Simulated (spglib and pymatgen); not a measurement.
**Rb(TeO$_{3}$)$_{2}$ structure problem**

An unreduced description of a crystal follows.

```xyz
18
Lattice="5.1920 10.3841 5.1920 10.3841 5.1920 5.1920 5.1920 5.1920 0.0000" Properties=species:S:1:pos:R:3 pbc="T T T"
O     14.7914    10.5370     5.7051
O     15.3819    15.1386     8.3011
O     13.3763    13.1330     8.3011
O     12.7859    10.5370     7.7107
O      4.9978     5.9354     3.1091
O      7.0034     7.9410     3.1091
O      7.5938     5.3449     3.6995
O     10.7803    10.5370     5.7051
O     10.1898    13.1330     5.1147
O     12.7859     8.5314     5.7051
O     12.7859    12.5426     5.7051
O     15.3819    13.1330     6.2956
Rb     7.5938    10.5370     5.7051
Rb    10.1898     7.9410     3.1091
Te    14.0839    11.8350     7.0031
Te    16.6799    14.4310     7.0031
Te    19.2759    19.6230     9.5991
Te    11.4879    11.8350     4.4071
```

Question: Determine the space group and list the independent atoms.

Answer: Cubic, point group m-3m, Pearson symbol cF72; the primitive cell holds 18 atoms. Sites, in one of the equivalent choices of origin:

Space group Fd-3m, origin choice 1 (No. 227); a = b = c = 10.3841 Å, α = β = γ = 90.00°

| atom | site | symmetry | x | y | z |
|---|---|---|---|---|---|
| Rb | 8a | -43m | 0.0000 | 0.0000 | 0.0000 |
| Te | 16d | .-3m | 0.6250 | 0.6250 | 0.6250 |
| O | 48f | 2.mm | 0.0000 | 0.0000 | 0.3069 |

The structure is the DFT-relaxed one (GGA, GGA+U or r2SCAN) of Materials Project entry mp-38070. By spglib and pymatgen, symprec 0.01 Å.
